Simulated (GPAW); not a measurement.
Troubleshooting GPAW: a failed run on Mo (P-1, 2 atoms in the cell). The aim is a self-consistent single point with DFT PBE, plane waves, GPAW PAW datasets PBE (gpaw-data 1.0.1).

Cell that was meant: a = 2.8117 Å, b = 2.8117 Å, c = 4.5651 Å, α = 90.00°, β = 90.00°, γ = 120.00°.

Part of the input:

```python

calc = GPAW(mode={'name': 'pw', 'ecut': 450},
            xc='PBE',
            setups={'Mo': 'd'},
            kpts={'size': (8, 8, 5), 'gamma': True},
            occupations={'name': 'methfessel-paxton', 'width': 0.272, 'order': 0},
            nbands=-6,
```

Output, abridged:

```
Input parameters:
  convergence: {density: 1e-05}
  kpts: {gamma: True,
         size: (8, 8, 5)}
  maxiter: 150
  mode: {ecut: 450,
         name: pw}
  nbands: -6
  occupations: {name: methfessel-paxton,
                order: 0,
                width: 0.272}
  setups: {Mo: d}
  symmetry: {symmorphic: False,
             tolerance: 0.0005}
  xc: PBE

Traceback (most recent call last):
   [... frames left out ...]
FileNotFoundError: Could not find required PAW dataset file "Mo.d.PBE".

You need to set the GPAW_SETUP_PATH environment variable to point to
the directories where PAW dataset and basis files are stored.  See
https://gpaw.readthedocs.io/install.html#install-paw-datasets
for details.
```

Question: From the messages shown, name the fault and mend the input.

Answer: The fault is a potential or basis that cannot be found. The input names a file or set that is not where the program looks, or that does not exist under that name. To fix it, correct the name or place the file. The program stopped before any SCF iteration.

The sound input it was made from differs as follows (other fixes are possible):
```diff
-            setups={'Mo': 'd'},
```

With that input, the run converged in 23 iterations: free energy E − TS (from the program's reference atoms) -21.6407 eV; Fermi level (on the code's own zero) 13.16 eV; largest force (vector length) 0.650 eV/Å (DFT PBE, plane waves, GPAW PAW datasets PBE (gpaw-data 1.0.1)).

On the sound input: the starting cell was generated: these elements placed on a structure prototype, without a prior relaxation; it need not be a known phase or ordering of this composition. Its atoms were displaced at random from the sites of space group no. 194. Spin polarisation is off.
